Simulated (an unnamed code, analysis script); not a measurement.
## MnPd: moments against volume

Aim: follow the moments and energy of MnPd as the cell is scaled, from three starts.

Method: PBE, PAW set soft_1, in the unnamed code.

### 1. Starting point

The structure is tetragonal, space group P4/mmm (No. 123). The conventional cell has a = 2.877 Å, b = 2.877 Å, c = 3.585 Å, α = 90.00°, β = 90.00°, γ = 90.00°. Mn has 8 Pd at 2.71 Å and 4 Mn at 2.88 Å nearest. Nearest to Pd lie 8 Mn at 2.71 Å and 4 Pd at 2.88 Å. Farther neighbours are not listed.

### 2. The collinear state

The work starts on two spin channels, which tell the size of the moments.

The input, input.yaml:

```yaml
crystal:
  lattice:
    - [2.877, 0.0, 0.0]
    - [0.0, 2.877, 0.0]
    - [0.0, 0.0, 3.585]
  atoms:
    - { symbol: Mn, position: [0.0, 0.0, 0.0], spin: 3.5 }
    - { symbol: Pd, position: [0.5, 0.5, 0.5] }
magnetization:
  spin_polarized: true
kpoints:
  mp_grid: { grid: [11, 11, 9] }
hamiltonian:
  xc: pbe
  pseudopotentials: { kind: paw, paw: { folder: soft_1 } }
scf:
  occupations: { method: fermi_dirac, width: 0.05 }
  max_iter: 120
  convergence: { dr2_threshold: 1.0e-08 }
  lower_state_search: "off"
output:
  write_density: true
  write_potential: true
  elf: true
  volumetric_format: npy
```

The run is started by

```console
$ dft run input.yaml --threads 2 --pin off --max-ram 5120MiB --backend cpu --events-out ev --progress --plain --runs-dir out
```

Numbers of over 12 decimals in the logs are rounded to 6 here.

The log of the run:

```text
Engine: dft, aarch64-unknown-linux-gnu
Pseudopotentials: kind: paw
Pseudopotential: Mn, paw, valence charge 15, recommended cutoff 420 eV (normal), soft_1/Mn.paw
Pseudopotential: Pd, paw, valence charge 18, recommended cutoff 420 eV (normal), soft_1/Pd.paw
Functional definition: PBE
  parameter kappa = 0.804
  parameter beta = 0.066725
  exchange = pbe_x(kappa = kappa, mu = beta*pi^2/3)
  correlation = pbe_c(beta = beta)
Crystal: 2 atoms, lattice volume = 29.674 Å³
Basis set: ecut = 420 eV, 575 PW (Γ)
Bands: 23, of which v1, the nominal top of the filled ones, is band 17 counted from 1 (16 counted from 0)
Symmetry: 16 space group operations
Space group: P4/mmm (ITA 123), of the structure as read, at distance tolerance 3.1e-5 Å
Magnetic group: BNS 123.339 (UNI 999), of the structure as read, at distance tolerance 3.1e-5 Å
k-points: 105 of 1089
Non-local potential: Mn, projectors of the file, l = 0: 3, l = 1: 2, l = 2: 3, l = 3: 1
Non-local potential: Pd, projectors of the file, l = 0: 2, l = 1: 2, l = 2: 2, l = 3: 1
PAW form: soft (Blöchl's): semilocal exchange-correlation on the pseudo side does not see the compensation charge
PAW one-centre angular grid: Mn, 590 points (default); XC on 64 Gauss nodes
PAW one-centre angular grid: Pd, 590 points (default); XC on 64 Gauss nodes
Initial density: superposition of atomic densities (chi_scale 0.1, normalization cell)
Starting moments: Σ|m| = 3.5 μB on 1 of 2 sites
Initial wavefunctions: pseudopotential atomic-orbital guess
Functional: x = pbe(κ = 0.804, μ = 0.219515), c = pbe(β = 0.066725)
SCF iter   1: F=—  HF=-10879.030418 eV  |F-HF|=—  |Δ(HF+E_count)|=         —  Δρ=3.58e-1 (↑1.99e-1 ↓3.58e-1)  dr2=1.25e2  dr2_m=3.47e0  M=1.585 μB ∫|m|=1.713 μB  β_m=0.30  ethr=3.10e-3  ⟨swp⟩=5.2  Hψ=18603  notcnv=0
preconditioner: auto → none  [metal: Δε(μ)=0.001 eV  Ē_g=8.403 eV  σ=0.050 eV  W_gap=0.01  n_scr=6 (ndim 8)  ℏωp=28.1 eV  f_vac=0.000  D(μ)=3.26/eV (n_scr^D=40)  sad-step TF]
SCF iter   2: F=—  HF=-10874.920033 eV  |F-HF|=—  |Δ(HF+E_count)|=    4.11e0  Δρ=1.87e-1 (↑1.87e-1 ↓1.11e-1)  dr2=2.30e1  dr2_m=4.42e-1  M=3.169 μB ∫|m|=3.200 μB  β_m=0.30  ethr=3.10e-3  ⟨swp⟩=3.1  Hψ=12412  notcnv=0  defer=65
SCF iter   3: F=—  HF=-10872.063291 eV  |F-HF|=—  |Δ(HF+E_count)|=    2.86e0  Δρ=6.70e-2 (↑4.49e-2 ↓6.70e-2)  dr2=1.49e0  dr2_m=5.07e-1  M=4.151 μB ∫|m|=4.182 μB  β_m=0.30  ethr=3.10e-3  ⟨swp⟩=3.0  Hψ=11412  notcnv=0  defer=228
SCF iter   4: F=—  HF=-10871.964568 eV  |F-HF|=—  |Δ(HF+E_count)|=   9.87e-2  Δρ=4.48e-2 (↑3.05e-2 ↓4.48e-2)  dr2=3.01e-1  dr2_m=3.18e-1  M=4.176 μB ∫|m|=4.223 μB  β_m=0.30  ethr=3.10e-3  ⟨swp⟩=2.0  Hψ=7445  notcnv=0  defer=218
SCF iter   5: F=—  HF=-10871.984220 eV  |F-HF|=—  |Δ(HF+E_count)|=   1.97e-2  Δρ=2.84e-2 (↑2.84e-2 ↓2.79e-2)  dr2=1.06e-2  dr2_m=2.11e-1  M=4.205 μB ∫|m|=4.265 μB  β_m=0.30  ethr=9.12e-4  ⟨swp⟩=2.7  Hψ=8502  notcnv=0  defer=220
Mixer restart at iter 5: flushing history
spin-set hold released at iteration 5 (the charge has settled, or the pull on large starting moments outlasts its swing): the magnetisation degrees of freedom join the quasi-Newton model from the next iteration; the mixer history was flushed
SCF iter   6: F=—  HF=-10872.009911 eV  |F-HF|=—  |Δ(HF+E_count)|=   2.57e-2  Δρ=2.39e-2 (↑2.11e-2 ↓2.39e-2)  dr2=1.68e-2  dr2_m=1.35e-1  M=4.247 μB ∫|m|=4.313 μB  β_m=0.65  ethr=3.22e-5  ⟨swp⟩=2.2  Hψ=7961  notcnv=0  defer=215
SCF iter   7: F=—  HF=-10872.271265 eV  |F-HF|=—  |Δ(HF+E_count)|=   2.61e-1  Δρ=4.23e-2 (↑3.23e-2 ↓4.23e-2)  dr2=2.10e0  dr2_m=2.16e-2  M=4.237 μB ∫|m|=4.337 μB  β_m=0.17  ethr=3.22e-5  ⟨swp⟩=3.0  Hψ=10812  notcnv=0  defer=213  recentre
SCF iter   8: F=—  HF=-10872.033561 eV  |F-HF|=—  |Δ(HF+E_count)|=   2.38e-1  Δρ=1.40e-2 (↑1.35e-2 ↓1.40e-2)  dr2=1.16e-3  dr2_m=5.08e-2  M=4.286 μB ∫|m|=4.365 μB  β_m=0.33  ethr=3.22e-5  ⟨swp⟩=2.9  Hψ=11559  notcnv=0  defer=184
SCF iter   9: F=—  HF=-10872.048360 eV  |F-HF|=—  |Δ(HF+E_count)|=   1.48e-2  Δρ=9.27e-4 (↑8.26e-4 ↓9.27e-4)  dr2=1.28e-4  dr2_m=1.29e-4  M=4.352 μB ∫|m|=4.451 μB  β_m=0.48  ethr=3.52e-6  ⟨swp⟩=2.0  Hψ=9370  notcnv=0  defer=191
SCF iter  10: F=—  HF=-10872.048480 eV  |F-HF|=—  |Δ(HF+E_count)|=   1.20e-4  Δρ=3.34e-4 (↑3.29e-4 ↓3.34e-4)  dr2=2.51e-5  dr2_m=1.80e-5  M=4.349 μB ∫|m|=4.448 μB  β_m=0.74  ethr=3.89e-7  ⟨swp⟩=2.4  Hψ=8006  notcnv=0  defer=191
SCF iter  11: F=—  HF=-10872.048520 eV  |F-HF|=—  |Δ(HF+E_count)|=   3.97e-5  Δρ=9.65e-5 (↑9.65e-5 ↓8.53e-5)  dr2=7.49e-6  dr2_m=8.06e-7  M=4.350 μB ∫|m|=4.450 μB  β_m=0.66  ethr=7.59e-8  ⟨swp⟩=2.0  Hψ=6566  notcnv=0  defer=191
SCF iter  12: F=—  HF=-10872.048517 eV  |F-HF|=—  |Δ(HF+E_count)|=   2.58e-6  Δρ=4.41e-5 (↑4.41e-5 ↓2.91e-5)  dr2=9.09e-7  dr2_m=5.38e-8  M=4.350 μB ∫|m|=4.450 μB  β_m=0.60  ethr=2.27e-8  ⟨swp⟩=2.3  Hψ=6868  notcnv=0  defer=191
iter 13 met the thresholds in force, and the SCF goes on: an eigenvalue changes by 0.20 meV, over its tolerance of 0.16 meV (output.eigenvalues, Limitations)
SCF iter  13: F=-10872.048517 eV  HF=-10872.048517 eV  |F-HF|=1.02e-8  |Δ(HF+E_count)|=   1.55e-7  Δρ=5.76e-6 (↑5.76e-6 ↓5.43e-6)  dr2=3.83e-9  dr2_m=6.15e-9  M=4.350 μB ∫|m|=4.450 μB  β_m=0.77  ethr=3.03e-11  ⟨swp⟩=4.9  Hψ=17126  notcnv=0
iter 14 met the thresholds in force, and the SCF goes on: an eigenvalue changes by 0.21 meV, over its tolerance of 0.16 meV (output.eigenvalues, Limitations)
SCF iter  14: F=-10872.048517 eV  HF=-10872.048517 eV  |F-HF|=1.48e-9  |Δ(HF+E_count)|=   1.49e-8  Δρ=1.50e-6 (↑1.32e-6 ↓1.50e-6)  dr2=2.18e-9  dr2_m=1.70e-10  M=4.350 μB ∫|m|=4.450 μB  β_m=1.00  ethr=1.16e-11  ⟨swp⟩=1.0  Hψ=13620  notcnv=0
Mixer restart at iter 14: flushing history
SCF iter  15: F=-10872.048517 eV  HF=-10872.048517 eV  |F-HF|=7.98e-8  |Δ(HF+E_count)|=   1.08e-8  Δρ=8.26e-6 (↑6.56e-6 ↓8.26e-6)  dr2=8.32e-8  dr2_m=4.49e-10  M=4.350 μB ∫|m|=4.450 μB  β_m=1.00  ethr=6.61e-12  ⟨swp⟩=2.0  Hψ=7984  notcnv=0  κ⁻¹=1.0e0(r=1)
SCF iter  16: F=-10872.048517 eV  HF=-10872.048517 eV  |F-HF|=2.55e-10  |Δ(HF+E_count)|=   1.05e-8  Δρ=5.78e-7 (↑4.21e-7 ↓5.78e-7)  dr2=2.98e-10  dr2_m=1.37e-11  M=4.350 μB ∫|m|=4.450 μB  ethr=6.61e-12  ⟨swp⟩=1.0  Hψ=13704  notcnv=0
SCF 1 converged in 16 iterations: F = -10872.048517 eV  dr2 = 2.98e-10
  greatest PAW one-centre occupation: 1.000 electrons in one spin orbital (limit 2), on the Mn atom at site 0 (counted from 0), in its partial waves of l = 1
SCF converged after 16 iterations
an eigenvalue changed by more than its tolerance at an iteration that met the thresholds in force, so the SCF went on 2 times, its first undamped step at iteration 14: the last check found none over its tolerance
Magnetization: 4.3501 μB (18.6750 up, 14.3250 down)
Absolute magnetization: 4.4502 μB (∫|ρ↑−ρ↓|, with the PAW one-centre terms)
Spin contamination: 0.0959 ħ² per cell (⟨S²⟩ above its minimum at these occupations)
Per-site moments (μB) at R_I (Å): [(3.893031, 1.118447), (0.353459, 1.118447)]
Free energy (F): -10872.048517 eV
Harris-Foulkes:  -10872.048517 eV  (|F-HF|=2.55e-10)
Internal energy: -10872.038525 eV  (E = F + TS)
E sigma→0 (E₀):  -10872.043521 eV
Entropy (-TS):   -0.009992 eV (-4.996 meV/atom)
Fermi energy:    17.318917 eV
--- Per-component energies (eV) ---
  E_band       = -395.715765
  E_kinetic    = 763.105905
  E_local      = -4006.503877  (includes V_loc(G=0)·N_el)
  E_nonlocal   = 832.373782
  E_hartree    = 1553.743297
  E_xc         = -246.763723
  E_vxc        = -313.469646  (∫ρ·V_xc dr)
  E_paw        = -5140.105918  (= ΣΔE_a)
  E_vpaw       = -778.708494  (= ΣTr[D̂ρ^β])
  E_aug_tail   = 0.000334  (compensation charges beyond the density's cutoff)
  E_ewald      = -4627.888324
  E_smearing   = -0.009992  (= −TS)
  E_closure    = -0.000000  (closes the sum)
  Σ components = -10872.048517   (vs F -10872.048517, Δ=0.00e0)
--- Band table (eV; the first three rows and the last of 210) ---
  k-point 0 ↑: bands = [... 13 lower, 14.7837, 15.0286, 15.7985, 16.4371, 16.7146, 16.7146, 21.0796, 27.5867, ... 2 higher]
  k-point 1 ↑: bands = [... 13 lower, 14.6977, 15.0679, 15.7507, 16.3912, 16.5800, 16.5800, 20.2535, 27.9077, ... 2 higher]
  k-point 2 ↑: bands = [... 13 lower, 14.4588, 15.1819, 15.6176, 16.2294, 16.2294, 16.2604, 18.5912, 28.8113, ... 2 higher]
  k-point 104 ↓: bands = [... 13 lower, 16.4122, 16.7342, 17.2628, 19.5295, 20.2169, 23.9576, 24.8331, 25.1371, ... 2 higher]
```

Run time: 6.2 s. Hardware: 2 threads of Arm Neoverse V2, shared host; peak memory 0.36 GiB.

In the SCF lines HF is the Harris–Foulkes energy and dr2 the Hartree energy of the density residual, in eV; the loop may stop once dr2 is under the threshold and the program's other checks hold. Hψ counts applications of the Hamiltonian.

Spin moment in the atom's sphere by atom:

```tsv
atom	spin moment in the atom's sphere (μB)
Mn1	3.89
Pd2	0.35
```

Tables count atoms from 1; parts of the log count from 0.

The run ends ferromagnetic, with a net moment of 4.35 μB a cell. With one Mn atom carrying the moment, parallel order of its images is forced by the cell, not found.

Spin density in the ac plane at fractional y = 0.000, with atoms of Mn within 0.2 Å of it.

Values in e/Å³, 17 rows by 15 columns, each cell a mean:
```
6.4 5.0 2.5 1.0 0.4 0.2 0.1 0.0 0.0 0.1 0.2 0.4 1.0 2.5 5.0
2.9 2.3 1.3 0.6 0.3 0.1 0.1 0.0 0.0 0.1 0.1 0.3 0.6 1.3 2.3
1.0 0.9 0.5 0.3 0.1 0.1 0.0 0.0 0.0 0.0 0.1 0.1 0.3 0.5 0.9
0.4 0.3 0.2 0.1 0.1 0.0 0.0 0.0 0.0 0.0 0.0 0.1 0.1 0.2 0.3
0.1 0.1 0.1 0.1 0.0 0.0 0.0 0.0 0.0 0.0 0.0 0.0 0.1 0.1 0.1
0.0 0.0 0.0 0.0 0.0 0.0 0.0 0.0 0.0 0.0 0.0 0.0 0.0 0.0 0.0
0.0 0.0 0.0 0.0 0.0 0.0 0.0 0.0 0.0 0.0 0.0 0.0 0.0 0.0 0.0
0.0 0.0 0.0 0.0 0.0 0.0 0.0 0.0 0.0 0.0 0.0 0.0 0.0 0.0 0.0
0.0 0.0 0.0 0.0 0.0 0.0 0.0 0.0 0.0 0.0 0.0 0.0 0.0 0.0 0.0
0.0 0.0 0.0 0.0 0.0 0.0 0.0 0.0 0.0 0.0 0.0 0.0 0.0 0.0 0.0
0.0 0.0 0.0 0.0 0.0 0.0 0.0 0.0 0.0 0.0 0.0 0.0 0.0 0.0 0.0
0.1 0.1 0.1 0.1 0.0 0.0 0.0 0.0 0.0 0.0 0.0 0.0 0.1 0.1 0.1
0.3 0.3 0.2 0.1 0.1 0.0 0.0 0.0 0.0 0.0 0.0 0.1 0.1 0.2 0.3
1.0 0.8 0.5 0.3 0.1 0.1 0.0 0.0 0.0 0.0 0.1 0.1 0.3 0.5 0.8
2.8 2.2 1.2 0.6 0.2 0.1 0.1 0.0 0.0 0.1 0.1 0.2 0.6 1.2 2.2
6.2 4.8 2.5 1.0 0.4 0.2 0.1 0.0 0.0 0.1 0.2 0.4 1.0 2.5 4.8
8.5 6.6 3.3 1.3 0.5 0.2 0.1 0.1 0.1 0.1 0.2 0.5 1.3 3.3 6.6
```
Columns run along a (2.9 Å), rows up along c (3.6 Å). Atoms in or near the plane, at fractional coordinates: Mn at (0.00, 0.00).

Valence density in the ac plane at fractional y = 0.000, with atoms of Mn within 0.2 Å of it. It is the smooth field of the valence electrons, not physical close to the nuclei.

Ten steps, logarithmic in the rise over the least value, from '0' (0 e/Å³) to '9' (31 e/Å³):
```
987521000012578
776420000002467
554210000001245
221100000000112
110000000000001
000000000000000
000000000000000
000000000000000
000000000000000
000000000000000
000000000000000
000000000000000
110000000000001
221100000000112
554210000001245
776420000002467
987521000012578
998531000013589
```
Columns run along a (2.9 Å), rows up along c (3.6 Å). Atoms in or near the plane, at fractional coordinates: Mn at (0.00, 0.00).

ELF in the ac plane at fractional y = 0.000, with atoms of Mn within 0.2 Å of it. It is the smooth field of the valence electrons, not physical close to the nuclei.

Ten even steps from '0' (0.13) to '9' (0.81):
```
987420011002478
775310011001357
543100122100134
211001222210011
000012222221000
000112222221100
001111111111110
111111111111111
111111111111111
111111111111111
001111111111110
000112222221100
000012222221000
211001222210011
543100122100134
775310011001357
987420011002478
997520000002579
```
Columns run along a (2.9 Å), rows up along c (3.6 Å). Atoms in or near the plane, at fractional coordinates: Mn at (0.00, 0.00).

### 3. Denser mesh

Levels at the Fermi energy are partly filled, so moments and energy differences can hang on the k-mesh, and the state is solved again on a denser one.

input.yaml, the sections that differ from step 2:

```yaml
crystal:
  lattice:
    - [2.877, 0.0, 0.0]
    - [0.0, 2.877, 0.0]
    - [0.0, 0.0, 3.585]
  atoms:
    - { symbol: Mn, position: [0.0, 0.0, 0.0], spin: 3.89 }
    - { symbol: Pd, position: [0.5, 0.5, 0.5] }
kpoints:
  mp_grid: { grid: [13, 13, 11] }
basis:
  ecutwfc: 420.0
checkpoint:
  read: start
  write: ck
  compress: false
  write_wavefunctions: false
  write_every: 100000
# magnetization, hamiltonian, scf: as in step 2
# output: removed
```

The log of the run:

```text
[...]
SCF converged after 7 iterations
Magnetization: 4.3436 μB (18.6718 up, 14.3282 down)
Absolute magnetization: 4.4464 μB (∫|ρ↑−ρ↓|, with the PAW one-centre terms)
[...]
Per-site moments (μB) at R_I (Å): [(3.887728, 1.118447), (0.354482, 1.118447)]
Free energy (F): -10872.052767 eV
[...]
Internal energy: -10872.045755 eV  (E = F + TS)
E sigma→0 (E₀):  -10872.049261 eV
Entropy (-TS):   -0.007012 eV (-3.506 meV/atom)
Fermi energy:    17.316395 eV
[...]
```

Run time: 3.6 s. Hardware: 2 threads; peak memory 0.4 GiB.

Spin moment in the atom's sphere by atom:

```tsv
atom	spin moment in the atom's sphere (μB)
Mn1	3.89
Pd2	0.35
```

The run ends ferromagnetic, with a net moment of 4.34 μB a cell, against 4.35 μB on the first mesh.

The cell's volume is scaled by the factor named; fractional positions stay, and energies count from the lowest run.

### 4. Factor 0.82, typed moments

Three starts at each size show whether high-spin, low-spin and non-magnetic states coexist. One mesh, built for the smallest cell, and one cutoff serve all sizes, so that energies can be subtracted.

input.yaml, the sections that differ from step 3:

```yaml
crystal:
  lattice:
    - [2.6928437, 0.0, 0.0]
    - [0.0, 2.6928437, 0.0]
    - [0.0, 0.0, 3.35552473]
  atoms:
    - { symbol: Mn, position: [0.0, 0.0, 0.0], spin: 3.5 }
    - { symbol: Pd, position: [0.5, 0.5, 0.5] }
kpoints:
  mp_grid: { grid: [14, 14, 12] }
output:
  stress: true
# magnetization, hamiltonian, scf, basis: as in step 3
# checkpoint: removed
```

The run is started by

```console
$ dft run input.yaml --threads 1 --pin off --max-ram 2560MiB --backend cpu --events-out ev --progress --plain --runs-dir out
```

The log of the run:

```text
Warning: output.stress: scf.convergence.dr2_threshold = 1e-8 eV is looser than the 2e-10 eV advised for a printed stress (1e-10 eV for each atom of the cell: 2). What an SCF threshold leaves in a stress goes as its square root, and in the free energy as the threshold itself, and one threshold admits the most on a small cell: [figures from the program's tests cut] Set scf.convergence.dr2_threshold to 2e-10 eV or tighter. The threshold is an SCF's pass mark: one that does not reach it within its budget of iterations ends unconverged, or closes short of it on a stop that the run arms, and scf.convergence.dr2_threshold's page says what that costs each kind of run
[...]
Crystal: 2 atoms, lattice volume = 24.332 Å³
Basis set: ecut = 420 eV, 479 PW (Γ)
Bands: 23, of which v1, the nominal top of the filled ones, is band 17 counted from 1 (16 counted from 0)
Symmetry: 16 space group operations
[...]
k-points: 252 of 2352
[...]
Starting moments: Σ|m| = 3.5 μB on 1 of 2 sites
[...]
SCF iter   1: F=—  HF=-10878.576444 eV  |F-HF|=—  |Δ(HF+E_count)|=         —  Δρ=3.68e-1 (↑2.01e-1 ↓3.68e-1)  dr2=9.96e1  dr2_m=3.35e0  M=1.576 μB ∫|m|=1.685 μB  β_m=0.30  ethr=3.10e-3  ⟨swp⟩=5.2  Hψ=45677  notcnv=0
[...]
SCF iter  14: F=-10871.332257 eV  HF=-10871.332257 eV  |F-HF|=8.74e-9  |Δ(HF+E_count)|=   6.37e-9  Δρ=3.24e-6 (↑3.24e-6 ↓3.21e-6)  dr2=9.25e-9  dr2_m=2.94e-10  M=3.869 μB ∫|m|=3.947 μB  ethr=3.03e-11  ⟨swp⟩=4.0  Hψ=34099  notcnv=0
SCF 1 converged in 14 iterations: F = -10871.332257 eV  dr2 = 9.25e-9
[...]
SCF converged after 14 iterations
Magnetization: 3.8686 μB (18.4343 up, 14.5657 down)
Absolute magnetization: 3.9475 μB (∫|ρ↑−ρ↓|, with the PAW one-centre terms)
[...]
Per-site moments (μB) at R_I (Å): [(3.365893, 1.046856), (0.387766, 1.046856)]
Free energy (F): -10871.332257 eV
[...]
Internal energy: -10871.318546 eV  (E = F + TS)
E sigma→0 (E₀):  -10871.325401 eV
Entropy (-TS):   -0.013711 eV (-6.855 meV/atom)
Fermi energy:    21.966318 eV
[...]
--- Stress (GPa, compression-positive) ---
       46.386949       0.000000       0.000000
        0.000000      46.386949       0.000000
        0.000000       0.000000      47.124843
  P = ⅓ Tr σ = 46.6329 GPa (466.329 kbar)
```

Run time: 17 s. Hardware: 1 thread; peak memory 0.44 GiB.

It ends ferromagnetic, with 3.37 μB on the largest site.

### 5. Factor 0.82, starting moments cut to 30 %

The density is converged from the given moments; the state reached depends on that start.

Changes to input.yaml since step 4:

```diff
@@ -6,3 +6,3 @@
   atoms:
-    - { symbol: Mn, position: [0.0, 0.0, 0.0], spin: 3.5 }
+    - { symbol: Mn, position: [0.0, 0.0, 0.0], spin: 1.05 }
     - { symbol: Pd, position: [0.5, 0.5, 0.5] }
```

The log of the run:

```text
[...]
Crystal: 2 atoms, lattice volume = 24.332 Å³
Basis set: ecut = 420 eV, 479 PW (Γ)
Bands: 22, of which v1, the nominal top of the filled ones, is band 17 counted from 1 (16 counted from 0)
Symmetry: 16 space group operations
[...]
k-points: 252 of 2352
[...]
Internal energy: -10871.318546 eV  (E = F + TS)
E sigma→0 (E₀):  -10871.325401 eV
Entropy (-TS):   -0.013711 eV (-6.855 meV/atom)
Fermi energy:    21.966335 eV
[...]
--- Stress (GPa, compression-positive) ---
       46.387148       0.000000       0.000000
        0.000000      46.387148       0.000000
        0.000000       0.000000      47.125251
  P = ⅓ Tr σ = 46.6332 GPa (466.332 kbar)
[key lines of the parts left out:]
SCF converged after 27 iterations
Magnetization: 3.8686 μB (18.4343 up, 14.5657 down)
Free energy (F): -10871.332257 eV
```

Wall time 32 s (1 thread); peak memory 0.44 GiB.

It ends ferromagnetic, with 3.37 μB on the largest site.

(Continued in part 2 of 2.)

[Logs and program files are shortened in this print: banners, set-up blocks, solver, clock and traceback lines can be left out without a mark of their own.]

[Logs are printed without paths, hosts, clocks, repeated set-up lines and the standing remarks that a program may print on its own settings, such as how far it seeks lower states.]

[Hosts, paths, dates, database ids (printed as entryN), source tags and the programs' standing remarks are cut or masked in the printed files.]

[Where the input sets lower_state_search to off, the program did not look for lower states, so one may exist.]
